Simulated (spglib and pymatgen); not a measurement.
```yaml
crystal:
  lattice:
    - [4.28883, 0.00000, 0.00000]
    - [0.00000, 4.28883, 0.00000]
    - [0.00000, 0.00000, 10.63057]
  atoms:
    - { symbol: Dy, position: [0.50000, 0.00000, 0.26776] }
    - { symbol: Dy, position: [0.00000, 0.50000, 0.73224] }
    - { symbol: Ag, position: [0.00000, 0.00000, 0.00000] }
    - { symbol: Ag, position: [0.50000, 0.50000, 0.00000] }
    - { symbol: Sb, position: [0.00000, 0.00000, 0.50000] }
    - { symbol: Sb, position: [0.50000, 0.50000, 0.50000] }
    - { symbol: Sb, position: [0.50000, 0.00000, 0.81878] }
    - { symbol: Sb, position: [0.00000, 0.50000, 0.18122] }
```

### Question
Compute the reciprocal basis b1, b2, b3 (a_i·b_j = 2π δ_ij).

### Answer
rows in 1/Å:
```
1.4650  0.0000  0.0000
0.0000  1.4650  0.0000
0.0000  0.0000  0.5910
```

Zone volume 1.269 Å⁻³.

### Question
How many irreducible k-points remain of a Γ-centred 6×6×2 mesh, with time reversal?

### Answer
20 of 72.

Structure: Materials Project mp-10965, relaxed with DFT. Analysis: spglib and pymatgen, 0.01 Å.
